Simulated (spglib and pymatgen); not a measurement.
**Na2(TaS2)3 structure problem**

```cif
data_Na12S36Ta18
_chemical_formula_sum 'Na12 Ta18 S36'
_space_group_name_H-M_alt 'R32 :H'
_space_group_IT_number 155
_space_group_name_Hall 'R 3 2"'
_cell_length_a 5.83571
_cell_length_b 5.83571
_cell_length_c 43.16679
_cell_angle_alpha 90.000
_cell_angle_beta 90.000
_cell_angle_gamma 120.000
loop_
_atom_site_label
_atom_site_type_symbol
_atom_site_symmetry_multiplicity
_atom_site_Wyckoff_symbol
_atom_site_fract_x
_atom_site_fract_y
_atom_site_fract_z
_atom_site_occupancy
Na1 Na 6 c 0.00000 0.00000 0.08349 1
Na2 Na 6 c 0.00000 0.00000 0.41682 1
Ta1 Ta 6 c 0.00000 0.00000 0.33318 1
Ta2 Ta 3 a 0.00000 0.00000 0.00000 1
Ta3 Ta 9 e 0.66652 0.66653 0.50000 1
S1 S 18 f 0.66649 0.00064 0.03582 1
S2 S 18 f 0.33404 0.33318 0.13089 1
```

Problem. Which lines does a powder of this crystal give with Co Kα radiation (λ = 1.79026 Å)?

Solution. Simulated powder pattern, Co Kα, λ = 1.79026 Å (kinematic, ideal powder, no thermal factors, no anomalous dispersion; the 30 strongest lines at most, above 1 %, up to 2θ = 90°):

```
2θ (°)  I/Imax (%)                      hkl
------  ----------  -----------------------
14.29          100                   (0006)
28.82           11               (0 0 0 12)
35.73          1.3               (1 1 -2 0)
36.48           51               (1 1 -2 3)
38.66          8.5               (1 1 -2 6)
42.09           35               (1 1 -2 9)
43.83          3.3               (0 0 0 18)
46.53           27              (1 1 -2 12)
51.81           20              (1 1 -2 15)
57.78          8.7              (1 1 -2 18)
59.69          5.0               (0 0 0 24)
64.19           14               (3 0 -3 0)
64.37           11              (1 1 -2 21)
66.15           13    (3 0 -3 6)+(0 3 -3 6)
71.55          1.2              (1 1 -2 24)
71.85          6.5  (3 0 -3 12)+(0 3 -3 12)
76.15          6.8               (2 2 -4 3)
76.94          2.2               (0 0 0 30)
77.52          1.4               (2 2 -4 6)
79.35          6.2              (1 1 -2 27)
79.78          6.1               (2 2 -4 9)
80.99          4.1  (0 3 -3 18)+(3 0 -3 18)
82.92          5.2              (2 2 -4 12)
86.93          5.1              (2 2 -4 15)
```

Structure: Materials Project mp-1221434, relaxed with DFT. Analysis: spglib and pymatgen, 0.01 Å.
